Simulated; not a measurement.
# Unnamed-code run on Pb₂W (P1, 6 atoms in the cell): self-consistent single point

Method of the run: revPBE, default PAW files made with PBE (plane waves; the unnamed code).

Input:

Input for the unnamed code:
```yaml
# Pb2W
crystal:
  lattice:
    - [0.000000, 4.774260, 4.774260]
    - [4.774260, 0.000000, 4.774260]
    - [4.774260, 4.774260, 0.000000]
  atoms:
    - { symbol: Pb, position: [0.123861, 0.114042, 0.120057] }
    - { symbol: Pb, position: [0.602711, 0.126349, 0.138013] }
    - { symbol: Pb, position: [0.123116, 0.624450, 0.137152] }
    - { symbol: Pb, position: [0.142201, 0.116714, 0.622885] }
    - { symbol: W, position: [0.741435, 0.760761, 0.738277] }
    - { symbol: W, position: [0.516676, 0.507683, 0.493615] }
kpoints:
  mp_grid:
    grid: [4, 4, 4]
hamiltonian:
  xc: revpbe
  pseudopotentials:
    kind: paw
scf:
  occupations:
    method: cold
    width: 0.136
output:
  forces: true
  eigenvalues: true
  stress: true
```

The program printed (abridged):

```
WARN basis.ecutwfc = 420 eV, the default
WARN dft: RAYON_NUM_THREADS=1 ignored (pool sized by the plan → 1); use --threads N
Pseudopotentials: kind: paw
Pseudopotential: Pb, paw, valence charge 14
Pseudopotential: W, paw, valence charge 14
Crystal: 6 atoms, lattice volume = 217.645 Å³
Basis set: ecut = 420 eV, 4279 PW (Γ), exchange–correlation on 96×96×96 points (8 copies of the dense FFT grid, shifted against one another)
Bands: 51, of which v1, the nominal top of the filled ones, is band 42 counted from 1 (41 counted from 0)
Symmetry: 1 space group operations
Space group: P1 (ITA 1), of the structure as read, at distance tolerance 6.0e-5 Å
k-points: 36 of 64 (time reversal used)
PAW frozen core: Pb, regenerated for the run's functional, and the local potential with it
PAW frozen core: W, regenerated for the run's functional, and the local potential with it
Initial density: superposition of atomic densities (neutral atoms: chi_scale 0, normalization atom), corrected by the library's trained network
Initial wavefunctions: pseudopotential atomic-orbital guess
Eigensolver: davidson
Functional: x = revpbe(κ = 1.245, μ = 0.2195149727645171), c = pbe(β = 0.06672455060314922)
SCF iter   1: F=—  HF=-68442.891293 eV  |F-HF|=—  |Δ(HF+E_count)|=         —  Δρ=3.90e-3  dr2=4.70e-2  ethr=1.77e-3  ⟨swp⟩=7.0  Hψ=7055  notcnv=0
all-band conjugate gradients solve this SCF's bands
preconditioner: auto → Kerker (q_TF=auto, 2.328 Å⁻¹)
SCF iter   2: F=—  HF=-68442.891553 eV  |F-HF|=—  |Δ(HF+E_count)|=   2.60e-4  S|Δr|=    0.00e0  Δρ=2.22e-3  dr2=1.55e-2  ethr=5.60e-5  ⟨swp⟩=1.6  Hψ=2191  notcnv=0
SCF iter   3: F=—  HF=-68442.891423 eV  |F-HF|=—  |Δ(HF+E_count)|=   1.30e-4  S|Δr|=    0.00e0  Δρ=3.95e-4  dr2=5.26e-4  ethr=1.84e-5  ⟨swp⟩=2.0  Hψ=1949  notcnv=0
SCF iter   4: F=—  HF=-68442.891558 eV  |F-HF|=—  |Δ(HF+E_count)|=   1.35e-4  S|Δr|=    0.00e0  Δρ=1.96e-4  dr2=1.15e-4  ethr=6.26e-7  ⟨swp⟩=2.3  Hψ=2513  notcnv=0
SCF iter   5: F=—  HF=-68442.891560 eV  |F-HF|=—  |Δ(HF+E_count)|=   2.08e-6  S|Δr|=    0.00e0  Δρ=9.33e-5  dr2=1.70e-5  ethr=1.37e-7  ⟨swp⟩=2.0  Hψ=2085  notcnv=0
SCF iter   6: F=—  HF=-68442.891428 eV  |F-HF|=—  |Δ(HF+E_count)|=   1.32e-4  S|Δr|=    0.00e0  Δρ=2.39e-5  dr2=8.87e-7  ethr=2.02e-8  ⟨swp⟩=2.1  Hψ=2594  notcnv=0
SCF iter   7: F=—  HF=-68442.891428 eV  |F-HF|=—  |Δ(HF+E_count)|=   4.39e-7  S|Δr|=    0.00e0  Δρ=6.88e-6  dr2=1.15e-7  ethr=1.06e-9  ⟨swp⟩=2.0  Hψ=2362  notcnv=0
SCF iter   8: F=-68442.891428 eV  HF=-68442.891428 eV  |F-HF|=7.41e-9  |Δ(HF+E_count)|=   9.56e-9  S|Δr|=    0.00e0  Δρ=3.60e-6  dr2=2.30e-8  ethr=1.19e-10  ⟨swp⟩=8.7  Hψ=6798  notcnv=0
SCF 1 converged in 8 iterations: F = -68442.891428 eV  dr2 = 2.30e-8
SCF converged after 8 iterations
Stability not checked (fill_not_monotonic)
Free energy (F): -68442.891428 eV
Harris-Foulkes:  -68442.891428 eV  (|F-HF|=7.41e-9)
Internal energy: -68442.879224 eV  (E = F + TS)
E sigma→0 (E₀):  -68442.887360 eV
Entropy (-TS):   -0.012204 eV (-2.034 meV/atom)
Fermi energy:    8.199710 eV
Step filling:    the computed levels leave a gap of 0.0030 eV = 0.0 smearing widths
--- Per-component energies (eV) ---
  E_band       = -836.889831
  E_kinetic    = 2019.138862
  E_local      = -7039.161239  (includes V_loc(G=0)·N_el)
  E_nonlocal   = 1406.597779
  E_hartree    = 2669.928851
  E_xc         = -1396.724693
  E_vxc        = -977.004835  (∫ρ·V_xc dr)
  E_paw        = -58807.988491  (= ΣΔE_a)
  E_vpaw       = -1586.319932  (= ΣTr[D̂ρ^β])
  E_aug_tail   = 0.000071  (compensation charges beyond the density's cutoff)
  E_ewald      = -7294.866709
  E_core_change = 0.196345  (= ΣΔE_core)
  E_smearing   = -0.012204  (= −TS)
  E_closure    = 0.000000  (closes the sum)
  Σ components = -68442.891428   (vs F -68442.891428, Δ=0.00e0)
--- Forces (eV/Å), atoms counted from 1 ---
  atom   1  Pb     0.32963995     0.15266343     0.08312595
  atom   2  Pb    -0.44827229     0.25321822     0.28394773
  atom   3  Pb     0.06842614    -0.10246878    -0.21419321
  atom   4  Pb     0.04029142     0.02574315    -0.29325255
  atom   5  W     -0.07232399    -0.43036675    -0.12785985
  atom   6  W      0.08224460     0.10122596     0.26823924
  max |Σ_I F_I| component: 1.52e-5 eV/Å
--- Stress (GPa, compression-positive) ---
       -8.952265      -0.275730      -0.490646
       -0.275730      -9.179197      -0.121401
       -0.490646      -0.121401      -9.011809
  P = ⅓ Tr σ = -9.0478 GPa (-90.478 kbar)
  The stress holds the Pulay correction. Without it, at fixed plane waves, as pw.x and ABINIT print it: P = -9.0662 GPa
--- Band table (eV; the first three rows and the last of 36) ---
  k-point 0: bands = ["-66.3952", "-66.3934", "-30.5446", "-30.5435", "-30.5411", "-30.5345", "-30.5324", "-30.5312", "-8.9709", "-8.8583", "-8.8477", "-8.8395", "-8.8379", "-8.8247", "-8.6422", "-8.6407", "-8.6379", "-8.5519", "-8.5480", "-8.5450", [...]
  k-point 1: bands = ["-66.3951", "-66.3934", "-30.5449", "-30.5432", "-30.5409", "-30.5349", "-30.5324", "-30.5310", "-8.9343", "-8.8434", "-8.8381", "-8.8328", "-8.7918", "-8.7807", "-8.6444", "-8.6294", "-8.6258", "-8.5862", "-8.5691", "-8.5606", [...]
  k-point 2: bands = ["-66.3951", "-66.3934", "-30.5452", "-30.5430", "-30.5407", "-30.5353", "-30.5323", "-30.5308", "-8.9028", "-8.8371", "-8.8303", "-8.7823", "-8.7326", "-8.6771", "-8.6677", "-8.6461", "-8.6306", "-8.6240", "-8.5896", "-8.5792", [...]
  k-point 35: bands = ["-66.3951", "-66.3934", "-30.5458", "-30.5419", "-30.5405", "-30.5359", "-30.5328", "-30.5304", "-8.9092", "-8.8395", "-8.8229", "-8.7760", "-8.7137", "-8.6967", "-8.6712", "-8.6352", "-8.6327", "-8.6249", "-8.5964", [...]
```

The run converged in 8 iterations.

The starting cell was generated: these elements placed on a structure prototype, without a prior relaxation; it need not be a known phase or ordering of this composition. Its atoms were displaced at random from the sites of space group no. 227. Spin-orbit coupling is off. Spin polarisation is off. With a pressure of about -9 GPa the cell is away from its equilibrium volume at this level. The unnamed code's pressure includes its estimate of the finite-basis (Pulay) stress.

Cost on one core of a shared machine: roughly 40 s.
